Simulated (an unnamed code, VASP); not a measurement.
# Cross-check of Al2Cl between VASP and the unnamed code

One calculation is typed for both programs; each brings its own data sets and cutoff. How far apart do they land? The cell is invented: other elements were put on sites of a known structure type. It may not be a known or stable phase. The cell comes out of the VASP series on this material, whose earlier steps may have relaxed, scaled or displaced it; both programs get it as it stands.

Program: the unnamed code. Level of theory: plane waves, with VASP 6.6.1 beside it; single point at PBE. Results are calculated unless marked as measured.

## 1. Starting point

The structure is cubic, space group Fm-3m (No. 225). Conventional cell: a = 6.958 Å, b = 6.958 Å, c = 6.958 Å, α = 90.00°, β = 90.00°, γ = 90.00°. Nearest to Al lie 4 Cl at 3.01 Å. Nearest to Cl lie 8 Al at 3.01 Å. Farther neighbours and most contacts between anions are not listed.

Structure file:

```xyz
3
Lattice="0.0000 3.4789 3.4789 3.4789 0.0000 3.4789 3.4789 3.4789 0.0000" Properties=species:S:1:pos:R:3 pbc="T T T"
Al    1.7394    1.7394    1.7394
Al    5.2183    5.2183    5.2183
Cl    0.0000    0.0000    0.0000
```

## 2. VASP: single point, PBE

A single point gives forces, pressure and levels at one fixed geometry, so differences don't come from the geometry; what else differs is listed under the comparison.

Lines of VASP's logs that name or quote its potential files are left out.

The input, INCAR:

```
SYSTEM = Al2Cl
PREC = Accurate
ENCUT = 400
EDIFF = 1E-06
NELM = 100
ISMEAR = -1
SIGMA = 0.05
LREAL = .FALSE.
ALGO = Normal
GGA = PE
NBANDS = 12
LORBIT = 11
LWAVE = .FALSE.
LCHARG = .TRUE.
ISIF = 2
LELF = .TRUE.
LVHAR = .TRUE.
```

The input, POSCAR:

```
Al2Cl
1.0
    0.0000000000      3.4788922870      3.4788922870
    3.4788922870      0.0000000000      3.4788922870
    3.4788922870      3.4788922870      0.0000000000
Al Cl
2 1
Direct
    0.2500000000      0.2500000000      0.2500000000
    0.7500000000      0.7500000000      0.7500000000
    0.0000000000      0.0000000000      0.0000000000
```

The input, KPOINTS:

```
Automatic mesh
0
Gamma
6 6 6
0 0 0
```

PAW data sets: Al and Cl (PBE family, release 64).

Command:

```sh
$ mpirun -np 1 vasp_std
```

Numbers of over 12 decimals in the logs are rounded to 6 here.

Output:

```text
[banner, memory and clock lines left out]
running    1 mpi-ranks, on    1 nodes
 distrk:  each k-point on    1 cores,    1 groups
 distr:  one band on    1 cores,    1 groups

 POSCAR found type information on POSCAR AlCl
 POSCAR found :  2 types and       3 ions
 LDA part: xc-table for (Slater+PW92), standard interpolation
 POSCAR, INCAR and KPOINTS ok, starting setup
 FFT: planning ... GRIDC
 FFT: planning ... GRID_SOFT
 FFT: planning ... GRID
 WAVECAR not read
 entering main loop
       N       E                     dE             d eps       ncg     rms          rms(c)
DAV:   1     0.305378279621E+02    0.30538E+02   -0.38128E+03   384   0.648E+02
DAV:   2    -0.482975810167E+01   -0.35368E+02   -0.32928E+02   540   0.104E+02
DAV:   3    -0.802379292260E+01   -0.31940E+01   -0.31694E+01   464   0.344E+01
DAV:   4    -0.806290266727E+01   -0.39110E-01   -0.39097E-01   456   0.482E+00
DAV:   5    -0.806382828039E+01   -0.92561E-03   -0.92556E-03   476   0.718E-01    0.792E+00
DAV:   6    -0.785441585809E+01    0.20941E+00   -0.54541E-01   464   0.431E+00    0.429E+00
DAV:   7    -0.784774863595E+01    0.66672E-02   -0.12280E-01   440   0.195E+00    0.144E+00
DAV:   8    -0.784545592648E+01    0.22927E-02   -0.24191E-02   460   0.914E-01    0.185E-01
DAV:   9    -0.784473373848E+01    0.72219E-03   -0.38200E-03   468   0.368E-01    0.581E-02
DAV:  10    -0.784480281499E+01   -0.69077E-04   -0.33093E-04   424   0.122E-01    0.352E-02
DAV:  11    -0.784479479032E+01    0.80247E-05   -0.10729E-04   480   0.629E-02    0.137E-02
DAV:  12    -0.784479576743E+01   -0.97711E-06   -0.99778E-06   424   0.202E-02
   1 F= -.78447958E+01 E0= -.78386671E+01  d E =-.122573E-01
```

Parts of OUTCAR (step 2):

```text
ion  position               nearest neighbor table
   1  0.250  0.250  0.250-   3 3.01   3 3.01   3 3.01   3 3.01
   2  0.750  0.750  0.750-   3 3.01   3 3.01   3 3.01   3 3.01
   3  0.000  0.000  0.000-   2 3.01   2 3.01   2 3.01   1 3.01   2 3.01   1 3.01   1 3.01   1 3.01

  LATTYP: Found a face centered cubic cell.
 ALAT       =     6.9577845740

 Subroutine GETGRP returns: Found 48 space group operations
 (whereof 48 operations were pure point group operations)

The static configuration has the point symmetry O_h .

 Found     16 irreducible k-points:

   k-points           NKPTS =     16   k-points in BZ     NKDIM =     16   number of bands    NBANDS=     12

   dimension x,y,z NGX =    32 NGY =   32 NGZ =   32
   dimension x,y,z NGXF=    64 NGYF=   64 NGZF=   64

   ENCUT  =  400.0 eV  29.40 Ry    5.42 a.u.   8.02  8.02  8.02*2*pi/ulx,y,z

   NELECT =      13.0000    total number of electrons

 k-points in reciprocal lattice and weights: Automatic mesh
   0.00000000  0.00000000  0.00000000       0.005
   0.16666667  0.00000000  0.00000000       0.037
   0.33333333  0.00000000  0.00000000       0.037
   0.50000000  0.00000000  0.00000000       0.019
   0.16666667  0.16666667  0.00000000       0.028
   0.33333333  0.16666667  0.00000000       0.111
   0.50000000  0.16666667  0.00000000       0.111
  -0.33333333  0.16666667  0.00000000       0.111
  -0.16666667  0.16666667  0.00000000       0.056
[...]
-0.33333333  0.33333333  0.16666667       0.111
  -0.33333333  0.50000000  0.16666667       0.056

 average (electrostatic) potential at core
       1 -78.0295       2 -78.0295       3 -93.3043

 E-fermi :   3.6119

 k-point     1 :       0.0000    0.0000    0.0000
  band No.  band energies     occupation
    ...
      2      -2.1942      2.00000
      3      -1.2493      2.00000
      4      -1.2493      2.00000
      5      -1.2493      2.00000
      6       2.7567      2.00000
      7       3.8234      0.02870
      8       3.8234      0.02870
      9       3.8234      0.02870
     10       7.8109      0.00000
     11       7.8109      0.00000
    ...

 k-point     2 :       0.1667    0.0000    0.0000
  band No.  band energies     occupation
    ...
      2      -2.6594      2.00000
      3      -1.3045      2.00000
      4      -1.3045      2.00000
      5      -0.7289      2.00000
      6       1.8968      2.00000
      7       4.0218      0.00055
      8       4.0218      0.00055
      9       5.0643      0.00000
     10       6.8075      0.00000
     11       6.8075      0.00000
    ...

 k-point     3 :       0.3333    0.0000    0.0000
  band No.  band energies     occupation
    ...
      2      -3.1419      2.00000
      3      -1.4062      2.00000
      4      -1.4062      2.00000
      5      -0.5429      2.00000
      6       1.9115      2.00000
      7       4.2983      0.00000
      8       4.2983      0.00000
      9       5.6589      0.00000
     10       6.4523      0.00000
     11       6.4523      0.00000
    ...

  Total       -0.0680585     -0.0680585     -0.0680585     -0.0000000     -0.0000000     -0.0000000
  in kB       -1.2949109     -1.2949109     -1.2949109     -0.0000000     -0.0000000     -0.0000000
  external PRESSURE =      -1.2949109 kB  Pullay stress =       0.0000000 kB

  energy-cutoff  :      400.00
  volume of cell :       84.21
      direct lattice vectors                 reciprocal lattice vectors
     0.000000000  3.478892287  3.478892287    -0.143723909  0.143723909  0.143723909
     3.478892287  0.000000000  3.478892287     0.143723909 -0.143723909  0.143723909
     3.478892287  3.478892287  0.000000000     0.143723909  0.143723909 -0.143723909

 POSITION                                       TOTAL-FORCE (eV/Angst)
 -----------------------------------------------------------------------------------
      1.73945      1.73945      1.73945        -0.000000      0.000000      0.000000
      5.21834      5.21834      5.21834         0.000000     -0.000000     -0.000000
      0.00000      0.00000      0.00000         0.000000      0.000000     -0.000000
 -----------------------------------------------------------------------------------
    total drift:                                0.000000     -0.000000      0.000000

  FREE ENERGIE OF THE ION-ELECTRON SYSTEM (eV)
  ---------------------------------------------------
  free  energy   TOTEN  =        -7.8447957674 eV

  energy  without entropy=       -7.8325384415  energy(sigma->0) =       -7.83866710

 total charge
# of ion       s       p       d       tot
------------------------------------------
    1        0.613   0.118   0.000   0.731
    2        0.613   0.118   0.000   0.731
    3        1.628   3.445   0.000   5.073
--------------------------------------------------
tot          2.855   3.681   0.000   6.536

[... 3 further parts left out ...]
```

This run has no spin polarisation. Its electron count is odd, so without a moment it is a metal by construction. The k-mesh is coarse for a metal.

## 3. The unnamed code: single point, PBE

The unnamed code runs on its default PAW (the set named soft_2) files.

The same cell, functional, mesh and smearing now go to the unnamed code, which takes its cutoff from its data sets.

The input, input.yaml:

```yaml
crystal:
  lattice:
    - [0.0, 3.478892287, 3.478892287]
    - [3.478892287, 0.0, 3.478892287]
    - [3.478892287, 3.478892287, 0.0]
  atoms:
    - { symbol: Al, position: [0.25, 0.25, 0.25] }
    - { symbol: Al, position: [0.75, 0.75, 0.75] }
    - { symbol: Cl, position: [0.0, 0.0, 0.0] }
hamiltonian:
  xc: pbe
  pseudopotentials: { kind: paw }
kpoints:
  mp_grid: { grid: [6, 6, 6] }
scf:
  occupations: { method: fermi_dirac, width: 0.05 }
  n_extra_bands: 4
output:
  forces: true
  stress: true
  eigenvalues: true
```

Command:

```sh
$ dft run input.yaml --threads 2 --pin off --max-ram 4608MiB --backend cpu --events-out ev --progress --plain --runs-dir out
```

Output:

```text
scf.n_extra_bands = 4 over 7 filled bands (N_el = 13.0): the run solves 11 bands
Engine: dft, aarch64-unknown-linux-gnu
Pseudopotentials: kind: paw
Pseudopotential: Al, paw, valence charge 3, recommended cutoff 420 eV (normal), Al.paw
Pseudopotential: Cl, paw, valence charge 7, recommended cutoff 420 eV (normal), Cl.paw
Functional definition: PBE
  parameter kappa = 0.804
  parameter beta = 0.066725
  exchange = pbe_x(kappa = kappa, mu = beta*pi^2/3)
  correlation = pbe_c(beta = beta)
Crystal: 3 atoms, lattice volume = 84.208 Å³
Basis set: ecut = 420 eV, 1639 PW (Γ), exchange–correlation on 72×72×72 points (8 copies of the dense FFT grid, shifted against one another)
Bands: 11, of which v1, the nominal top of the filled ones, is band 7 counted from 1 (6 counted from 0)
Symmetry: 48 space group operations
Space group: Fm-3m (ITA 225), of the structure as read, at distance tolerance 4.4e-5 Å
k-points: 16 of 216
Non-local potential: Al, projectors of the file, l = 0: 2, l = 1: 2, l = 2: 1
Non-local potential: Cl, projectors of the file, l = 0: 2, l = 1: 2, l = 2: 2
PAW form: soft (Blöchl's): semilocal exchange-correlation on the pseudo side does not see the compensation charge
PAW one-centre angular grid: Al, 110 points (default); XC on 64 Gauss nodes
PAW one-centre angular grid: Cl, 110 points (default); XC on 64 Gauss nodes
Initial density: superposition of atomic densities (neutral atoms: chi_scale 0, normalization atom), corrected by the library's trained network
Initial wavefunctions: pseudopotential atomic-orbital guess
Functional: x = pbe(κ = 0.804, μ = 0.219515), c = pbe(β = 0.066725)
SCF iter   1: F=—  HF=-2153.039588 eV  |F-HF|=—  |Δ(HF+E_count)|=         —  Δρ=3.71e-3  dr2=2.51e-2  ethr=1.77e-3  ⟨swp⟩=6.1  Hψ=1226  notcnv=0
preconditioner: auto → none  [insulator: Δε(μ)=0.204 eV  Ē_g=6.384 eV  σ=0.050 eV  W_gap=0.76  n_scr=14 (ndim 8)  ℏωp=13.4 eV  f_vac=0.000  D(μ)=1.32/eV (n_scr^D=8)  ε∞_Penn≈5.4]
SCF iter   2: F=—  HF=-2153.033782 eV  |F-HF|=—  |Δ(HF+E_count)|=   5.81e-3  Δρ=1.29e-3  dr2=2.72e-3  ethr=1.93e-4  ⟨swp⟩=2.0  Hψ=353  notcnv=0
SCF iter   3: F=—  HF=-2153.033519 eV  |F-HF|=—  |Δ(HF+E_count)|=   2.63e-4  Δρ=2.41e-4  dr2=6.79e-5  ethr=2.09e-5  ⟨swp⟩=2.0  Hψ=254  notcnv=0
SCF iter   4: F=—  HF=-2153.033536 eV  |F-HF|=—  |Δ(HF+E_count)|=   1.68e-5  Δρ=4.04e-5  dr2=1.14e-6  ethr=5.22e-7  ⟨swp⟩=2.3  Hψ=271  notcnv=0
iter 5 did not close the SCF: its close was put off for the readings that it lacked (scf_convergence_deferred on its scf_iter line)
SCF iter   5: F=-2153.033537 eV  HF=-2153.033537 eV  |F-HF|=2.44e-10  |Δ(HF+E_count)|=   8.75e-7  Δρ=1.38e-6  dr2=1.45e-9  ethr=8.73e-9  ⟨swp⟩=2.6  Hψ=282  notcnv=0
SCF iter   6: F=-2153.033537 eV  HF=-2153.033537 eV  |F-HF|=9.09e-13  |Δ(HF+E_count)|=  2.67e-10  Δρ=1.35e-7  dr2=1.13e-11  ethr=1.11e-11  ⟨swp⟩=1.1  Hψ=543  notcnv=0
SCF 1 converged in 6 iterations: F = -2153.033537 eV  dr2 = 1.13e-11
  greatest PAW one-centre occupation: 0.918 electrons in one spin orbital (limit 2), on the Cl atom at site 2 (counted from 0), in its partial waves of l = 0
SCF converged after 6 iterations
Free energy (F): -2153.033537 eV
Harris-Foulkes:  -2153.033537 eV  (|F-HF|=9.09e-13)
Internal energy: -2153.021263 eV  (E = F + TS)
E sigma→0 (E₀):  -2153.027400 eV
Entropy (-TS):   -0.012274 eV (-4.091 meV/atom)
Fermi energy:    3.935768 eV
--- Per-component energies (eV) ---
  E_band       = -27.342518
  E_kinetic    = 195.170313
  E_local      = -338.316397  (includes V_loc(G=0)·N_el)
  E_nonlocal   = 52.226413
  E_hartree    = 119.462698
  E_xc         = -180.835686
  E_vxc        = -172.101887  (∫ρ·V_xc dr)
  E_paw        = -1592.853483  (= ΣΔE_a)
  E_vpaw       = -3.246465  (= ΣTr[D̂ρ^β])
  E_aug_tail   = 0.000089  (compensation charges beyond the density's cutoff)
  E_ewald      = -407.875211
  E_smearing   = -0.012274  (= −TS)
  E_closure    = 0.000000  (closes the sum)
  Σ components = -2153.033537   (vs F -2153.033537, Δ=0.00e0)
--- Forces (eV/Å), atoms counted from 1 ---
  atom   1  Al     0.00000000     0.00000000     0.00000000
  atom   2  Al     0.00000000    -0.00000000     0.00000000
  atom   3  Cl    -0.00000000    -0.00000000     0.00000000
  max |Σ_I F_I| component: 1.85e-17 eV/Å
--- Stress (GPa, compression-positive) ---
       -0.091966      -0.000000      -0.000000
       -0.000000      -0.091966       0.000000
        0.000000       0.000000      -0.091966
  P = ⅓ Tr σ = -0.0920 GPa (-0.920 kbar)
--- Band table (eV; the first three rows and the last of 16) ---
  k-point 0: bands = [... 3 lower, -0.9224, -0.9224, 3.0836, 4.1461, 4.1461, 4.1461, 8.1362, 8.1362]
  k-point 1: bands = [... 3 lower, -0.9776, -0.4024, 2.2227, 4.3445, 4.3445, 5.3890, 7.1248, 7.1248]
  k-point 2: bands = [... 3 lower, -1.0793, -0.2168, 2.2378, 4.6203, 4.6203, 5.9849, 6.7736, 6.7736]
  k-point 15: bands = [... 3 lower, -1.5392, 1.4101, 2.3753, 2.9031, 4.3790, 5.9056, 7.2354, 8.9015]
```

The job ended after 1.7 s (2 threads of Arm Neoverse N1, shared host; peak memory 0.3 GiB; 2.6 s of CPU time).

The run ends at a pressure of -0.09 GPa.

## 4. Side by side

Known differences besides the PAW data sets themselves: the cutoff is 420 eV in the unnamed code and 400 eV in VASP; VASP leaves aspherical gradient terms in its spheres out (LASPH is not set), the unnamed code keeps them. Total energies have different zeros and are not compared.

The two programs side by side:

| quantity | unnamed code | VASP | difference |
| --- | --- | --- | --- |
| pressure (GPa) | -0.09 | -0.13 | +0.04 |

The unnamed code's pressure holds a Pulay correction of 0.01 GPa; VASP's holds none.

## 5. Summary of results

| Quantity | Value |
| --- | --- |
| difference in pressure (single point, PBE) | 0.038 GPa |

**Reading.** The difference in pressure is 0.038 GPa (single point, PBE), within the 1 GPa picked in this series as the mark of a large difference. Differences of this kind measure data sets and numerical settings, not the functional's error against experiment.

[Lines on the potential files, build, host, timing and source positions are cut from VASP's logs without a mark.]

[Logs are printed without paths, hosts, clocks, repeated set-up lines and the standing remarks that a program may print on its own settings, such as how far it seeks lower states.]

[Hosts, paths, dates, database ids (printed as entryN), source tags and the programs' standing remarks are cut or masked in the printed files.]
